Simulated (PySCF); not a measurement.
Gas-phase reaction: Ge2H6 + 3 GeCl2 ⇌ 3 GeH2 + 2 GeCl3

Computed with PySCF and rigid-rotor harmonic-oscillator thermochemistry at 1 bar. † marks an energy on the PBE0/def2-TZVP geometry and frequencies; other levels use their own. CCSD(T) freezes the core. 6-31G* has spherical d functions here. Open shells (unrestricted): GeCl3 (multiplicity 2); the rest are closed-shell singlets. B3LYP is the form with VWN-RPA correlation. Ge: all electrons, no relativistic terms. GeH2, GeCl3: computed as isolated molecules; such fragments, hydroxides, amides, oligomers or adducts are transient or little studied in the gas. CCSD(T) isn't extrapolated to the basis-set limit. The harmonic model lacks anharmonicity and excited electronic states, which grow with temperature; levels with a mode under 35 cm⁻¹ are left out. Internal rotation in Ge2H6 is treated as a harmonic vibration of one conformer, which makes the entropy rough.

| level | ΔE electronic, kJ | ΔH°(298 K), kJ | ΔS°(298 K), J/K | ΔG°(1600 K), kJ |
|---|---|---|---|---|
| B3LYP/6-31G* | 625 | 602 | 149 | 366 |
| B3LYP/def2-TZVP† | 628 | 604 | 147 | 372 |
| BLYP/def2-TZVP† | 625 | 601 | 147 | 369 |
| CCSD(T)/def2-SVP† | 600 | 576 | 147 | 344 |
| PBE/def2-TZVP† | 647 | 624 | 147 | 391 |
| PBE0/def2-SVP† | 642 | 618 | 147 | 385 |
| r2SCAN/def2-TZVP† | 644 | 621 | 147 | 388 |
| ωB97M-V/def2-TZVP† | 630 | 607 | 147 | 374 |
ΔH° is lowest at CCSD(T)/def2-SVP† and highest at PBE/def2-TZVP†. No reference value is set beside these.
